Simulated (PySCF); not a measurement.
C2H7GaO. Atoms are numbered in the order given.

```xyz
11

Ga    -0.3596    -0.6307     0.0000
H     -1.3748    -1.8223     0.0000
C     -0.6786     1.3295     0.0000
C      0.5958     2.1810     0.0000
H     -1.3084     1.5608    -0.8775
H     -1.3084     1.5608     0.8775
H      1.2205     1.9828     0.8870
H      1.2205     1.9828    -0.8870
H      0.3716     3.2614     0.0000
O      1.3515    -1.1938     0.0000
H      2.0101    -0.4874     0.0000
```

The structure is a stationary point at B3LYP-D3(BJ)/def2-SVP. The structure was generated by enumeration; whether it is a known compound was not checked. One conformer was computed; it need not be the lowest.

Computed with B3LYP-D3(BJ)/def2-SVP (PySCF 2.14.0).

Frequencies are harmonic and unscaled.

| mode | ν (cm⁻¹) | IR (km/mol) | Raman (Å⁴/amu) | depolarisation | moving atoms (share of kinetic energy) |
|---|---|---|---|---|---|
| 1 | 64 | 0.4 | 0.8 | 0.75 | H 52 %, C 27 %, O 15 % |
| 2 | 116 | 7.1 | 0.7 | 0.74 | O 48 %, C 26 %, H 20 % |
| 3 | 211 | 6.2 | 0.2 | 0.75 | H 91 %, C 9 % |
| 4 | 284 | 15.0 | 2.1 | 0.58 | C 47 %, Ga 26 %, H 21 % |
| 5 | 356 | 112.9 | 3.2 | 0.75 | H 85 %, O 10 % |
| 6 | 499 | 10.6 | 2.3 | 0.75 | H 97 % |
| 7 | 526 | 1.5 | 24.7 | 0.21 | C 60 %, H 28 %, Ga 10 % |
| 8 | 604 | 61.8 | 6.7 | 0.59 | H 89 % |
| 9 | 638 | 38.9 | 0.9 | 0.75 | H 78 %, C 19 % |
| 10 | 688 | 79.6 | 6.3 | 0.23 | O 79 %, Ga 18 % |
| 11 | 797 | 172.8 | 7.0 | 0.75 | H 90 %, O 8 % |
| 12 | 937 | 2.2 | 0.0 | – | H 91 %, C 8 % |
| 13 | 964 | 3.3 | 3.6 | 0.47 | H 79 %, C 21 % |
| 14 | 1038 | 13.1 | 5.6 | 0.66 | C 70 %, H 30 % |
| 15 | 1217 | 0.6 | 11.8 | 0.27 | H 64 %, C 36 % |
| 16 | 1243 | 1.5 | 2.1 | 0.75 | H 77 %, C 23 % |
| 17 | 1398 | 4.5 | 6.0 | 0.67 | H 83 %, C 17 % |
| 18 | 1430 | 3.5 | 11.0 | 0.74 | H 90 %, C 10 % |
| 19 | 1474 | 1.9 | 12.9 | 0.72 | H 96 % |
| 20 | 1482 | 5.7 | 19.0 | 0.75 | H 97 % |
| 21 | 1973 | 203.4 | 225.4 | 0.22 | H 99 % |
| 22 | 3014 | 40.3 | 129.7 | 0.04 | H 97 % |
| 23 | 3024 | 9.2 | 144.6 | 0.10 | H 95 % |
| 24 | 3064 | 3.4 | 122.5 | 0.75 | H 91 %, C 9 % |
| 25 | 3084 | 28.4 | 117.3 | 0.65 | H 91 %, C 9 % |
| 26 | 3095 | 33.2 | 24.5 | 0.75 | H 91 %, C 9 % |
| 27 | 3846 | 33.8 | 90.6 | 0.24 | H 94 % |
